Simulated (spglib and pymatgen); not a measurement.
```cif
data_C9Fe51Ho6
_chemical_formula_sum 'Ho6 Fe51 C9'
_space_group_name_H-M_alt 'R-3m :H'
_space_group_IT_number 166
_space_group_name_Hall '-R 3 2"'
_cell_length_a 8.63456
_cell_length_b 8.63456
_cell_length_c 12.46538
_cell_angle_alpha 90.000
_cell_angle_beta 90.000
_cell_angle_gamma 120.000
loop_
_atom_site_label
_atom_site_type_symbol
_atom_site_symmetry_multiplicity
_atom_site_Wyckoff_symbol
_atom_site_fract_x
_atom_site_fract_y
_atom_site_fract_z
_atom_site_occupancy
Ho1 Ho 6 c 0.00000 0.00000 0.34181 1
Fe1 Fe 9 d 0.50000 0.50000 0.50000 1
Fe2 Fe 18 f 0.00000 0.28384 0.00000 1
Fe3 Fe 18 h 0.50363 0.00726 0.15343 1
Fe4 Fe 6 c 0.00000 0.00000 0.09539 1
C1 C 9 e 0.00000 0.50000 0.00000 1
```

### Question
Which lines does a powder of this crystal give with Cu Kα radiation (λ = 1.54184 Å)?

### Answer
Simulated powder pattern, Cu Kα, λ = 1.54184 Å (kinematic, ideal powder, no thermal factors, no anomalous dispersion; the 30 strongest lines at most, above 1 %, up to 2θ = 90°):

| 2θ (°) | d (Å) | I/Imax (%) | hkl |
|---|---|---|---|
| 20.57 | 4.317 | 4.9 | (1 1 -2 0) |
| 21.38 | 4.155 | 4.9 | (0003) |
| 24.86 | 3.581 | 5.3 | (0 2 -2 1) |
| 29.84 | 2.994 | 45 | (1 1 -2 3) |
| 31.09 | 2.877 | 12 | (1 0 -1 4) |
| 32.48 | 2.756 | 13 | (2 1 -3 1) |
| 34.85 | 2.574 | 8.6 | (1 2 -3 2) |
| 36.03 | 2.493 | 41 | (3 0 -3 0) |
| 37.57 | 2.394 | 29 | (0 2 -2 4) |
| 41.85 | 2.159 | 75 | (2 2 -4 0) |
| 42.28 | 2.137 | 100 | (3 0 -3 3)+(0 3 -3 3) |
| 43.21 | 2.094 | 20 | (2 1 -3 4) |
| 43.56 | 2.078 | 34 | (0006) |
| 43.64 | 2.074 | 14 | (2 0 -2 5) |
| 47.46 | 1.916 | 14 | (2 2 -4 3) |
| 48.70 | 1.870 | 7.6 | (1 2 -3 5) |
| 55.56 | 1.654 | 7.4 | (2 3 -5 2) |
| 57.77 | 1.596 | 6.8 | (0 3 -3 6)+(3 0 -3 6) |
| 61.00 | 1.519 | 22 | (1 4 -5 3)+(4 1 -5 3) |
| 61.55 | 1.507 | 12 | (2 1 -3 7) |
| 61.72 | 1.503 | 12 | (3 2 -5 4) |
| 62.00 | 1.497 | 20 | (2 2 -4 6) |
| 69.07 | 1.360 | 14 | (3 3 -6 3) |
| 71.54 | 1.319 | 4.8 | (1 1 -2 9) |
| 73.60 | 1.287 | 6.5 | (2 4 -6 4) |
| 76.42 | 1.246 | 16 | (6 0 -6 0) |
| 77.22 | 1.235 | 7.4 | (3 2 -5 7) |
| 77.37 | 1.233 | 5.8 | (5 1 -6 4) |
| 79.10 | 1.211 | 16 | (3 0 -3 9)+(0 3 -3 9) |
| 84.14 | 1.151 | 7.4 | (5 2 -7 3)+(2 5 -7 3) |

The structure is the DFT-relaxed one (GGA, GGA+U or r2SCAN) of Materials Project entry mp-1190608. Worked out with spglib and pymatgen to 0.01 Å.
